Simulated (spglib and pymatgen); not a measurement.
Simulated powder pattern, Cu Kα1, λ = 1.54056 Å (kinematic, ideal powder, no thermal factors, no anomalous dispersion; the 14 strongest lines at most, above 1 %, up to 2θ = 90°):

```csv
2θ (°),I/Imax (%)
20.56,21
27.57,19
32.06,72
32.87,76
34.74,53
35.67,90
37.15,100
39.35,42
40.44,73
42.39,35
43.70,27
44.24,40
65.06,35
78.23,19
```

Question: Which structure gives this pattern?
(A) Eu(SiPd)2, I4/mmm (No. 139), a = b = 4.2368 Å, c = 9.9528 Å, α = β = γ = 90.00°
(B) DySiPd2, Pnma (No. 62), a = 7.3101 Å, b = 6.9301 Å, c = 5.5153 Å, α = β = γ = 90.00°
(C) BaSi3Pd, I4mm (No. 107), a = b = 4.4302 Å, c = 10.2390 Å, α = β = γ = 90.00°
(D) Nd(SiPd)2, I4/mmm (No. 139), a = b = 4.2209 Å, c = 9.9369 Å, α = β = γ = 90.00°

Answer: B, DySiPd2, Pnma (No. 62), a = 7.3101 Å, b = 6.9301 Å, c = 5.5153 Å, α = β = γ = 90.00°

Other candidates: BaSi3Pd, DFT-relaxed, Materials Project mp-1070137; Eu(SiPd)2, DFT-relaxed, Materials Project mp-20115; Nd(SiPd)2, DFT-relaxed, Materials Project mp-4323.

The structure is the DFT-relaxed one (GGA, GGA+U or r2SCAN) of Materials Project entry mp-1105784. By spglib and pymatgen, symprec 0.01 Å.
